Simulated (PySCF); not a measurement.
Gas-phase reaction: H3SiNH2 + 3 N + 3 H = Si(NH2)4

Energies from PySCF (xtb for GFN2), thermal terms from the rigid-rotor harmonic-oscillator model, ideal gas at 1 bar. † marks an energy on the PBE0/def2-TZVP geometry and frequencies; other levels use their own. MP2 freezes the core. 6-31G* has spherical d functions here. Open shells (unrestricted): N (multiplicity 4), H (multiplicity 2); the rest are closed-shell singlets. GFN2 has no spin-polarisation term. H3SiNH2, Si(NH2)4: computed as isolated molecules; such fragments, hydroxides, amides, oligomers or adducts are transient or little studied in the gas. MP2 isn't extrapolated to the basis-set limit.

| level | ΔH°(298 K), kJ |
|---|---|
| GFN2-xTB | -3384 |
| HF/6-31G* | -1330 |
| HF/def2-TZVP† | -1430 |
| MP2/def2-SVP† | -2162 |
| MP2/def2-TZVPP† | [?] |
| PBE/def2-SVP | [?] |
| PBE/def2-TZVP† | -2449 |
| PBE0/def2-SVP† | [?] |
| LDA/def2-TZVP† | -2818 |
| ωB97M-V/def2-TZVP† | [?] |
| ωB97X-V/def2-TZVP† | -2393 |

**Question.** Fill in the missing entries.

**Answer.** 
- MP2/def2-TZVPP†, ΔH°(298 K), kJ: -2353
- PBE/def2-SVP, ΔH°(298 K), kJ: -2418
- PBE0/def2-SVP†, ΔH°(298 K), kJ: -2331
- ωB97M-V/def2-TZVP†, ΔH°(298 K), kJ: -2402
